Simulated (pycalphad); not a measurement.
All values are pycalphad results on the COST 507 light-alloy database (1999) (1 atm), not direct measurements. These are 1990s assessments: newer ones move some temperatures and phases. Kinetics are ignored, which matters at the lower temperatures.

Molar enthalpy of Ti-1.081Nb (wt.%) in equilibrium (SER reference):

```json
[
 {"T (K)": "2850", "H (kJ/mol)": "112.08", "phases": "LIQUID"},
 {"T (K)": "2730", "H (kJ/mol)": "106.53", "phases": "LIQUID"},
 {"T (K)": "2610", "H (kJ/mol)": "100.98", "phases": "LIQUID"},
 {"T (K)": "2490", "H (kJ/mol)": "95.43", "phases": "LIQUID"},
 {"T (K)": "2370", "H (kJ/mol)": "89.88", "phases": "LIQUID"},
 {"T (K)": "2250", "H (kJ/mol)": "84.33", "phases": "LIQUID"},
 {"T (K)": "2130", "H (kJ/mol)": "78.79", "phases": "LIQUID"},
 {"T (K)": "2010", "H (kJ/mol)": "73.24", "phases": "LIQUID"},
 {"T (K)": "1970", "H (kJ/mol)": "71.39", "phases": "LIQUID"},
 {"T (K)": "1930", "H (kJ/mol)": "55.44", "phases": "BCC_A2"},
 {"T (K)": "1890", "H (kJ/mol)": "53.95", "phases": "BCC_A2"},
 {"T (K)": "1770", "H (kJ/mol)": "49.62", "phases": "BCC_A2"},
 {"T (K)": "1650", "H (kJ/mol)": "45.49", "phases": "BCC_A2"},
 {"T (K)": "1530", "H (kJ/mol)": "41.54", "phases": "BCC_A2"},
 {"T (K)": "1410", "H (kJ/mol)": "37.75", "phases": "BCC_A2"},
 {"T (K)": "1290", "H (kJ/mol)": "34.08", "phases": "BCC_A2"},
 {"T (K)": "1170", "H (kJ/mol)": "30.52", "phases": "BCC_A2"},
 {"T (K)": "1050", "H (kJ/mol)": "22.43", "phases": "HCP_A3"},
 {"T (K)": "930", "H (kJ/mol)": "18.51", "phases": "HCP_A3"},
 {"T (K)": "810", "H (kJ/mol)": "14.71", "phases": "HCP_A3"},
 {"T (K)": "690", "H (kJ/mol)": "11.05", "phases": "HCP_A3"},
 {"T (K)": "570", "H (kJ/mol)": "7.46", "phases": "HCP_A3 + BCC_A2"}
]
```

Cooling from 1970 K to 1930 K, across the freezing range, releases 15.9 kJ/mol, or 331 J/g. The slope is 46 J/(mol K) in the liquid and 37 J/(mol K) just below the solidus, where it includes any heat of precipitation. Liquidus 1942 K, solidus 1942 K. Changes were sought between steps of 40 K, so a narrower field can be missed.

BCC_A2 is bcc; HCP_A3 is hcp.
